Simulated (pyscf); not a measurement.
`[BH]1[NH][BH][NH][BH][NH]1` + `[SiH4]` → `[BH2][NH][BH][NH][BH][NH][SiH3]` (concerted two-bond exchange; singlet surface; B–N, H–Si broken, B–H, N–Si formed). Optimised with ωB97X-D3(BJ)/def2-SVP in PySCF. Rate constants from transition-state theory at the high-pressure limit, ωB97M-D3(BJ)/def2-TZVP energies (ideal gas, 1 atm, RRHO with modes under 100 cm⁻¹ raised to 100, one conformer, R ln 2 for chiral ones without a mode under 150 cm⁻¹; no tunnelling), k in cm³ molecule⁻¹ s⁻¹.

```tsv
T (K)	1000/T	log10 k
298	3.354	-40.12
600	1.667	-26.27
900	1.111	-21.52
1200	0.833	?
```

Problem. Fit an Arrhenius line to the three values, give the activation energy, and predict k at 1200 K.

Solution. Least squares gives log10 k = -12.39 − 8.27 × 1000/T, so Ea = 8.27 × ln 10 × 1.987 = 37.8 kcal/mol, against an electronic barrier of 34.8. At 1200 K the line gives -19.28; the computed value is -19.04 (ΔG‡ = 75.0 kcal/mol), a factor 1.7 over the line, since the plot is curved. What is counted as broken (B–N) persists as a longer contact in the product adduct; parting that adduct is a step of its own. This is the saddle that the search found; another between the same sides may lie lower.
